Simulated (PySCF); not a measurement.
Gas-phase reaction: SiCl₂F₂ + 2 F → SiF₄ + Cl₂

Computed with PySCF and rigid-rotor harmonic-oscillator thermochemistry at 1 bar. † marks an energy on the PBE0/def2-TZVP geometry and frequencies; other levels use their own. CCSD(T) freezes the core. Open shells (unrestricted): F (multiplicity 2); the rest are closed-shell singlets. Spin-orbit splitting is ignored; it lowers the true energy and changes the entropy of F. CCSD(T) isn't extrapolated to the basis-set limit.

LDA/def2-TZVP† gives ΔH°(298 K) = -780 kJ.

**Question.** What do PBE/def2-SVP, CCSD(T)/def2-SVP†, PBE/def2-TZVP† give?

**Answer.** PBE/def2-SVP: -618 kJ; CCSD(T)/def2-SVP†: -529 kJ; PBE/def2-TZVP†: -652 kJ. For scale, ΔH°(298 K) is -780 kJ at this level, -617 kJ at ωB97M-V/def2-TZVP†, and runs from -780 to -342 kJ over the 20 levels computed.
